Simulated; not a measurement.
**Converging the exciton binding of GeSe (Pnma) with the mesh**

Is the exciton binding of GeSe (Pnma) converged in k points?

Calculated with an electronic-structure code; Bethe-Salpeter equation with static RPA screening on PBE, plane waves, PAW.

The database entry behind the starting cell differs from later determinations by our own check (about 0.3 % short), so it need not match the best structure at ambient conditions.

### Step 1. The structure

Symmetry: Pnma, No. 62, orthorhombic system. Conventional cell: a = 10.790 Å, b = 3.820 Å, c = 4.380 Å, α = 90.00°, β = 90.00°, γ = 90.00°. Nearest to Ge lie 3 Se at 2.54 to 2.58 Å. Nearest to Se lie 3 Ge at 2.54 to 2.58 Å. Farther neighbours and most contacts between anions are not listed.

The cell and positions come from the Crystallography Open Database and are kept as given unless a step says otherwise. The default PAW set here is soft_2. Its files were made with PBE.

The rigid shift of the empty bands comes from a G0W0 run on this crystal that is not shown here.

### Step 2. 2×4×4 mesh, bands v12 to c6, scissors 0.405 eV, screening to 150 eV, broadening 0.15 eV

Light makes an electron and a hole together. The Bethe-Salpeter equation adds their screened attraction and their exchange, in a window of bands around the gap. The screening is rebuilt for this mesh, statically, with 293 empty bands and 150 eV, which need not match the G0W0 run that gave the shift.

input.yaml

```yaml
crystal:
  lattice:
    - [10.79, 0.0, 0.0]
    - [0.0, 3.82, 0.0]
    - [0.0, 0.0, 4.38]
  atoms:
    - { symbol: Ge, position: [0.121, 0.75, 0.894] }
    - { symbol: Ge, position: [0.621, 0.75, 0.606] }
    - { symbol: Ge, position: [0.379, 0.25, 0.394] }
    - { symbol: Ge, position: [0.879, 0.25, 0.106] }
    - { symbol: Se, position: [0.852, 0.75, 0.497] }
    - { symbol: Se, position: [0.352, 0.75, 0.003] }
    - { symbol: Se, position: [0.648, 0.25, 0.997] }
    - { symbol: Se, position: [0.148, 0.25, 0.503] }
kpoints:
  mp_grid: { grid: [2, 4, 4] }
hamiltonian:
  xc: pbe
scf:
  occupations: { method: fixed }
gw:
  n_empty_bands: 293
  ecut_chi: 150
  qp_bands: [v1, c1]
  qp_kpoints: []
  bse:
    transition_bands: [v12, c6]
    qp_source: scissors
    spin: both
    broadening: 0.15
    e_max: 7
    de: 0.05
    n_excitons: 12
    scissors: 0.405
```

The run is started by

```
$ dft run input.yaml --threads 3 --pin off --max-ram 64512MiB --backend cuda --events-out ev --progress --plain --runs-dir out --devices 1 --max-vram 24GiB  # rebuilt from the run's record
```

Numbers of over 12 decimals in the logs are rounded to 6 here.

Log:

```text
GPUs: using 1 of 1 available (devices: 1).
Engine: dft, x86_64-unknown-linux-gnu
Pseudopotentials: kind: paw
Pseudopotential: Ge, paw, valence charge 14, recommended cutoff 420 eV (normal), Ge.paw
Pseudopotential: Se, paw, valence charge 16, recommended cutoff 420 eV (normal), Se.paw
Functional definition: PBE
  parameter kappa = 0.804
  parameter beta = 0.066725
  exchange = pbe_x(kappa = kappa, mu = beta*pi^2/3)
  correlation = pbe_c(beta = beta)
device memory: the entry about to start is reckoned to put 3.3 GiB on a device that reports 58.4 GiB free (of which the cap on the GPU budget leaves the run 24.0 GiB)
GPU FFT provider: cuFFT
GPU libraries: cuBLAS 13.8.2, cuFFT 12.4.0, cuSOLVER 12.3.4
Crystal: 8 atoms, lattice volume = 180.534 Å³
Basis set: ecut = 420 eV, 3547 PW (Γ)
Bands: 72, of which v1, the nominal top of the filled ones, is band 60 counted from 1 (59 counted from 0)
Symmetry: 8 space group operations
Space group: Pnma (ITA 62), of the structure as read, at distance tolerance 5.7e-5 Å
k-points: 18 of 32
Non-local potential: Ge, projectors of the file, l = 0: 2, l = 1: 2, l = 2: 3, l = 3: 1
Non-local potential: Se, projectors of the file, l = 0: 2, l = 1: 2, l = 2: 3, l = 3: 1
PAW form: soft (Blöchl's): semilocal exchange-correlation on the pseudo side does not see the compensation charge
PAW one-centre angular grid: Ge, 590 points (default); XC on 64 Gauss nodes
PAW one-centre angular grid: Se, 590 points (default); XC on 64 Gauss nodes
Initial density: superposition of atomic densities (neutral atoms: chi_scale 0, normalization atom), corrected by the library's trained network
Initial wavefunctions: pseudopotential atomic-orbital guess
GPU buffer pool allocated for 60750 grid points (all kernels)
GPU transforms: local potential and band sums: pruned to the plane-wave sphere, on 75×25×30
Functional: x = pbe(κ = 0.804, μ = 0.219515), c = pbe(β = 0.066725)
SCF iter   1: F=—  HF=-39057.960856 eV  |F-HF|=—  |Δ(HF+E_count)|=         —  Δρ=1.20e-3  dr2=2.92e-3  ethr=1.77e-3  ⟨swp⟩=4.7  Hψ=3907  notcnv=0  defer=169
preconditioner: auto → Resta (q_TF=auto, 2.549 Å⁻¹)  ε∞=2.7  [insulator: Δε(μ)=0.725 eV  Ē_g=18.729 eV  n_scr=56 (ndim 8)  ℏωp=24.7 eV  f_vac=0.000  ε∞_Penn≈2.7]
SCF iter   2: F=—  HF=-39057.959407 eV  |F-HF|=—  |Δ(HF+E_count)|=   1.45e-3  Δρ=6.62e-4  dr2=6.73e-4  ethr=2.43e-6  ⟨swp⟩=2.0  Hψ=2616  notcnv=0  defer=174
SCF iter   3: F=—  HF=-39057.959946 eV  |F-HF|=—  |Δ(HF+E_count)|=   5.40e-4  Δρ=1.82e-4  dr2=5.09e-5  ethr=5.60e-7  ⟨swp⟩=2.1  Hψ=2318  notcnv=0  defer=174
SCF iter   4: F=—  HF=-39057.959953 eV  |F-HF|=—  |Δ(HF+E_count)|=   7.09e-6  Δρ=7.34e-5  dr2=9.99e-6  ethr=4.24e-8  ⟨swp⟩=2.0  Hψ=2274  notcnv=0  defer=102
SCF iter   5: F=—  HF=-39057.959961 eV  |F-HF|=—  |Δ(HF+E_count)|=   7.28e-6  Δρ=2.01e-5  dr2=6.67e-7  ethr=8.32e-9  ⟨swp⟩=2.0  Hψ=1546  notcnv=0  defer=102
SCF iter   6: F=-39057.959961 eV  HF=-39057.959961 eV  |F-HF|=2.80e-8  |Δ(HF+E_count)|=   6.91e-7  Δρ=8.03e-6  dr2=8.71e-8  ethr=8.33e-11  ⟨swp⟩=8.4  Hψ=4827  notcnv=0
SCF 1 converged in 6 iterations: F = -39057.959961 eV  dr2 = 8.71e-8
[...]
device memory: the entry about to start is reckoned to put 4.1 GiB (of the 4.2 GiB reckoned in all, the device holds 0.1 GiB already) on a device that reports 58.3 GiB free (of which the cap on the GPU budget leaves the run 23.9 GiB)
NSCF: frozen V_eff on 18 k-points
[...]
device memory: the entry about to start is reckoned to put 4.8 GiB on a device that reports 58.3 GiB free (of which the cap on the GPU budget leaves the run 24.0 GiB)
NSCF: frozen V_eff on 18 k-points
G₀W₀ screening: q 1/18
[... further progress lines ...]
BSE kernel: spin channel 1/2
BSE solve: spin channel 1/2
BSE kernel: spin channel 2/2
BSE solve: spin channel 2/2
SCF converged after 6 iterations
Free energy (F): -39057.959961 eV
Harris-Foulkes:  -39057.959961 eV  (|F-HF|=2.80e-8)
Internal energy: -39057.959961 eV  (E = F + TS)
E sigma→0 (E₀):  -39057.959961 eV
Fermi energy:    8.793721 eV
--- Per-component energies (eV) ---
  E_band       = -2051.183854
  E_kinetic    = 913.896568
  E_local      = -18633.190185  (includes V_loc(G=0)·N_el)
  E_nonlocal   = -725.059171
  E_hartree    = 8692.323330
  E_xc         = -719.331544
  E_vxc        = -650.568595  (∫ρ·V_xc dr)
  E_paw        = -15705.687457  (= ΣΔE_a)
  E_vpaw       = -340.895308  (= ΣTr[D̂ρ^β])
  E_aug_tail   = -0.001201  (compensation charges beyond the density's cutoff)
  E_ewald      = -12880.910302
  E_smearing   = -0.000000  (= −TS)
  E_closure    = 0.000000  (closes the sum)
  Σ components = -39057.959961   (vs F -39057.959961, Δ=0.00e0)
--- Band table (eV; the first three rows and the last of 18) ---
  k-point 0: bands = [... 56 lower, 7.5557, 7.7794, 8.0614, 8.7937, 9.5286, 11.5444, 11.6368, 11.6587, ... 8 higher]
  k-point 1: bands = [... 56 lower, 7.5078, 7.8733, 8.5459, 8.6624, 9.9320, 10.4118, 10.9888, 11.2972, ... 8 higher]
  k-point 2: bands = [... 56 lower, 7.8805, 7.8805, 8.4950, 8.4950, 10.2372, 10.2372, 10.9857, 10.9857, ... 8 higher]
  k-point 17: bands = [... 56 lower, 7.3853, 7.3853, 7.3853, 7.3853, 11.4481, 11.4481, 11.4481, 11.4481, ... 8 higher]
--- G₀W₀: static screening alone, 32 q-points, 293 empty bands' worth ---
  eigenvalues of the whole cell's RPA ε∞ on this k-mesh (on a slab, of 1 + 4πα/V) = 13.1451, 14.0790, 21.5779; static W/v taken at q = 0 is 0.064575
  bands read: the sum over 353 bands ends inside a degenerate multiplet in 14 slots, whose members it reads at an even weight; the widest, k=15: bands 353 to 356 (counted from 1) at 1/4 each
  no quasiparticle row is asked (gw.qp_kpoints: []): no self-energy is formed
--- BSE, the full Hamiltonian: transition bands 49..66 (1-based), QP source scissors Δ = 0.4050 eV, η = 0.1500 eV ---
  direct gap over the transition bands E_g = 1.1399 eV
  independent-particle ε₂ (isotropic): the first peak in photon energy that reaches 0.5 of the largest value on the photon grid stands at 2.1500 eV
  singlet: D = 2400 transitions (at most N_k N_v N_c = 32·12·8), matrices of 11.55 MB by symmetry, their asymmetry as assembled 1.27e-16
    solver: dense (2400 poles)
    ε₂ (isotropic): the first peak in photon energy that reaches 0.5 of the largest value on the photon grid stands at 2.0000 eV
    lowest excitons Ω (binding E_g − Ω): Ω1 = 1.0266 eV (0.1134 eV) Ω2 = 1.5599 eV (-0.4200 eV) Ω3 = 1.5618 eV (-0.4219 eV)
  triplet (exchange-off; dark — its exciton energies are the physical product): D = 2400 transitions (at most N_k N_v N_c = 32·12·8), matrices of 11.55 MB by symmetry, their asymmetry as assembled 1.28e-16
    solver: dense (2400 poles)
    ε₂ (isotropic): the first peak in photon energy that reaches 0.5 of the largest value on the photon grid stands at 2.0000 eV
    lowest excitons Ω (binding E_g − Ω): Ω1 = 1.0122 eV (0.1277 eV) Ω2 = 1.5442 eV (-0.4043 eV) Ω3 = 1.5555 eV (-0.4156 eV)
```

Run time: 31 s. Hardware: 1 × NVIDIA H100 80GB HBM3 (shared by 3 runs) with 3 threads of AMD EPYC 7R13 (Zen 3), shared host; peak memory 2.3 GiB.

Reading the cycles: dr2 is the Hartree energy of the density residual (eV), the measure of convergence; HF is the Harris–Foulkes estimate of the energy, which meets the free energy F at convergence.

Numbers from this step:

- RPA ε∞ on this mesh (eigenvalues): 13.15, 14.08, 21.58
- lowest singlet exciton: 1.027 eV
- binding of the lowest state below the direct gap: 0.1134 eV
- first strong exciton (over a fiftieth of the strongest listed): 1.560 eV
- direct gap of the transition levels: 1.140 eV
- transitions in the window: 2400
- lowest triplet exciton: 1.012 eV
- triplet binding: 0.1277 eV

The binding is 0.77 times the screened Coulomb term of one mesh cell (0.15 eV), so it is not shown settled. The estimate is rough where screening is anisotropic.

The lowest singlet stands at 1.027 eV, 0.113 eV under the least direct gap on its mesh.

The ε₂ has structure finer than the step of the table below, so its rows give means over 0.25 eV, whole bins alone (the curve runs from 0 to 7 eV). Peaks (eV: height): BSE xx 2.000: 34.5, 2.800: 30.4, 3.650: 16.7; BSE yy 2.850: 31.0, 3.750: 27.6; BSE zz 2.900: 24.6, 3.350: 23.7; no interaction, no local fields xx 2.150: 32.3, 2.950: 30.7, 3.800: 25.6, 4.450: 19.2; no interaction, no local fields yy 3.050: 27.0, 3.950: 28.1.

Lorentzian half-width 0.15 eV; transition window only. Limits: finite bands, cutoff and mesh; no spin-orbit coupling; coarse k mesh; exciton not shown settled in the k mesh. Table of ε₂ by photon energy; means over each step:

```
photon energy (eV)  BSE xx  BSE yy  BSE zz  no interaction, no local fields xx  no interaction, no local fields yy  no interaction, no local fields zz
              0.25   0.275   0.104  0.0894                               0.209                              0.0806                              0.0744
              0.50   0.611   0.221   0.193                               0.456                               0.169                               0.157
              0.75    1.12   0.368   0.351                               0.799                               0.276                               0.264
              1.00    2.11   0.576   0.640                                1.38                               0.421                               0.449
              1.25    5.05   0.922   0.790                                2.73                               0.643                               0.645
              1.50    15.2    1.66    1.28                                7.85                                1.05                               0.908
              1.75    19.0    4.19    2.69                                14.3                                2.14                                1.70
              2.00    31.8    11.0    7.01                                22.8                                6.56                                4.60
              2.25    28.0    9.62    7.47                                29.8                                8.71                                7.78
              2.50    20.0    12.0    9.38                                22.9                                8.06                                6.54
              2.75    26.9    24.7    18.4                                20.0                                12.7                                11.1
              3.00    20.0    25.8    22.5                                27.4                                24.4                                19.2
              3.25    13.1    20.0    20.8                                17.2                                19.6                                18.1
              3.50    14.1    21.0    21.6                                15.6                                16.1                                21.4
              3.75    14.9    26.0    19.8                                23.2                                21.4                                22.6
              4.00    11.2    18.1    20.5                                17.0                                25.8                                24.6
              4.25    13.5    16.3    17.9                                15.8                                20.9                                26.2
              4.50    12.7    10.8    13.4                                18.1                                20.2                                20.6
              4.75    9.90    6.56    9.40                                13.4                                12.1                                15.6
              5.00    7.73    5.29    5.80                                9.20                                7.82                                7.60
              5.25    7.23    5.56    5.25                                8.30                                6.82                                5.67
              5.50    5.09    6.20    4.64                                7.22                                6.90                                5.95
              5.75    3.89    5.65    3.74                                5.22                                7.10                                4.43
              6.00    3.45    3.99    3.22                                4.33                                6.91                                4.03
              6.25    2.77    2.28    2.30                                3.48                                4.45                                3.05
              6.50    2.58    2.05    2.33                                2.99                                2.87                                2.64
              6.75    2.57    1.95    2.55                                2.83                                2.68                                2.76
```

### Step 3. 2×6×6 mesh, bands v12 to c6, scissors 0.405 eV, screening to 150 eV, broadening 0.15 eV

The wider an exciton spreads, the denser the mesh its binding needs; here is another one.

input.yaml: that of step 2 with these lines changed.

```diff
@@ -15,3 +15,3 @@
 kpoints:
-  mp_grid: { grid: [2, 4, 4] }
+  mp_grid: { grid: [2, 6, 6] }
 hamiltonian:
@@ -28,3 +28,3 @@
     qp_source: scissors
-    spin: both
+    spin: singlet
     broadening: 0.15
```

Log:

```text
GPUs: using 1 of 1 available (devices: 1).
[...]
GPU FFT provider: cuFFT
GPU libraries: cuBLAS 13.8.2, cuFFT 12.4.0, cuSOLVER 12.3.4
Crystal: 8 atoms, lattice volume = 180.534 Å³
Basis set: ecut = 420 eV, 3547 PW (Γ)
Bands: 72, of which v1, the nominal top of the filled ones, is band 60 counted from 1 (59 counted from 0)
Symmetry: 8 space group operations
[...]
k-points: 32 of 72
[...]
GPU buffer pool allocated for 60750 grid points (all kernels)
[...]
SCF iter   1: F=—  HF=-39057.913126 eV  |F-HF|=—  |Δ(HF+E_count)|=         —  Δρ=1.32e-3  dr2=3.70e-3  ethr=1.77e-3  ⟨swp⟩=4.8  Hψ=7158  notcnv=0  defer=302
[...]
SCF iter   7: F=-39057.912405 eV  HF=-39057.912405 eV  |F-HF|=1.23e-8  |Δ(HF+E_count)|=   9.04e-8  Δρ=2.89e-6  dr2=1.07e-8  ethr=8.33e-11  ⟨swp⟩=8.4  Hψ=7644  notcnv=0
SCF 1 converged in 7 iterations: F = -39057.912405 eV  dr2 = 1.07e-8
[...]
NSCF: frozen V_eff on 32 k-points, pencils in batches of 32, up to order 288
[...]
NSCF: frozen V_eff on 32 k-points
G₀W₀ screening: q 1/32
[... further progress lines ...]
BSE kernel: spin channel 1/1
BSE solve: spin channel 1/1
SCF converged after 7 iterations
Free energy (F): -39057.912405 eV
[...]
Internal energy: -39057.912405 eV  (E = F + TS)
E sigma→0 (E₀):  -39057.912405 eV
Fermi energy:    8.894315 eV
[...]
--- Band table (eV; the first three rows and the last of 32) ---
  k-point 0: bands = [... 56 lower, 7.5562, 7.7846, 8.0652, 8.7973, 9.5305, 11.5433, 11.6339, 11.6556, ... 8 higher]
  k-point 1: bands = [... 56 lower, 7.5495, 7.5908, 8.2485, 8.7089, 9.6775, 10.9821, 11.5239, 11.6550, ... 8 higher]
  k-point 2: bands = [... 56 lower, 7.4027, 8.3459, 8.3940, 8.8943, 9.9987, 10.3011, 10.4964, 10.9717, ... 8 higher]
  k-point 31: bands = [... 56 lower, 7.3891, 7.3891, 7.3891, 7.3891, 11.4494, 11.4494, 11.4494, 11.4494, ... 8 higher]
--- G₀W₀: static screening alone, 72 q-points, 293 empty bands' worth ---
[...]
no quasiparticle row is asked (gw.qp_kpoints: []): no self-energy is formed
[...]
direct gap over the transition bands E_g = 1.1381 eV
[...]
solver: dense (5328 poles)
[...]
```

Run time: 94 s. Hardware: 1 × NVIDIA H100 80GB HBM3 (shared by 3 runs) with 3 threads; peak memory 3.5 GiB; 3.5 min of CPU time.

Numbers from this step:

* RPA ε∞ on this mesh (eigenvalues): 16.31, 16.80, 21.63
* lowest singlet exciton: 1.059 eV
* binding of the lowest state below the direct gap: 0.07949 eV
* first strong exciton (over a fiftieth of the strongest listed): 1.297 eV
* direct gap of the transition levels: 1.138 eV
* transitions in the window: 5328

The binding is 0.82 times the screened Coulomb term of one mesh cell (0.10 eV), so it is not shown settled.

The lowest singlet stands at 1.059 eV, 0.079 eV under the least direct gap on its mesh; the first exciton run gave 1.027 eV and 0.113 eV.

### Step 4. 4×8×6 mesh, bands v10 to c6, scissors 0.405 eV, screening to 150 eV, broadening 0.15 eV

input.yaml: that of step 3 with these lines changed.

```diff
@@ -15,3 +15,3 @@
 kpoints:
-  mp_grid: { grid: [2, 6, 6] }
+  mp_grid: { grid: [4, 8, 6] }
 hamiltonian:
@@ -26,3 +26,3 @@
   bse:
-    transition_bands: [v12, c6]
+    transition_bands: [v10, c6]
     qp_source: scissors
@@ -30,3 +30,3 @@
     broadening: 0.15
-    e_max: 7
+    e_max: 5
     de: 0.05
```

Log:

```text
GPUs: using 1 of 1 available (devices: 1).
[...]
GPU FFT provider: cuFFT
GPU libraries: cuBLAS 13.8.2, cuFFT 12.4.0, cuSOLVER 12.3.4
Crystal: 8 atoms, lattice volume = 180.534 Å³
Basis set: ecut = 420 eV, 3547 PW (Γ)
Bands: 72, of which v1, the nominal top of the filled ones, is band 60 counted from 1 (59 counted from 0)
Symmetry: 8 space group operations
[...]
k-points: 60 of 192
[...]
k-point 59: bands = [... 56 lower, 7.3869, 7.3869, 7.3869, 7.3869, 11.4479, 11.4479, 11.4479, 11.4479, ... 8 higher]
--- G₀W₀: static screening alone, 192 q-points, 293 empty bands' worth ---
[...]
no quasiparticle row is asked (gw.qp_kpoints: []): no self-energy is formed
[...]
direct gap over the transition bands E_g = 1.1409 eV
[...]
solver: dense (11736 poles)
[...]
[key lines of the parts left out:]
SCF converged after 6 iterations
Free energy (F): -39057.944619 eV
Fermi energy:    8.892027 eV
```

Elapsed: 4.2 min, on 1 × NVIDIA H100 80GB HBM3 (shared by 3 runs) with 3 threads; peak memory 6.8 GiB; 10 min of CPU time.

This step gave:

```
RPA ε∞ on this mesh (eigenvalues)                              : 15.96, 16.40, 16.43
lowest singlet exciton                                         : 1.077 eV
binding of the lowest state below the direct gap               : 0.06402 eV
first strong exciton (over a fiftieth of the strongest listed) : 1.077 eV
direct gap of the transition levels                            : 1.141 eV
transitions in the window                                      : 11736
```

The binding is 0.83 times the screened Coulomb term of one mesh cell (0.08 eV), so it is not shown settled.

The lowest singlet stands at 1.077 eV, 0.064 eV under the least direct gap on its mesh; the first exciton run gave 1.027 eV and 0.113 eV.

(Part 1 of 2 ends here.)

[Paths, hosts, dates, memory and timing lines, banners, echoed tables and standing remarks are left out of the program output.]

[Logs are printed without paths, hosts, clocks, repeated set-up lines and the standing remarks that a program may print on its own settings, such as how far it seeks lower states.]

[Runs of the session that timed out or met a known fault of the program may be left out.]

[Cells called generated may have been cut or substituted from an entry of the Crystallography Open Database or the Materials Project.]

[Hosts, paths, dates, database ids (printed as entryN), source tags and the programs' standing remarks are cut or masked in the printed files.]
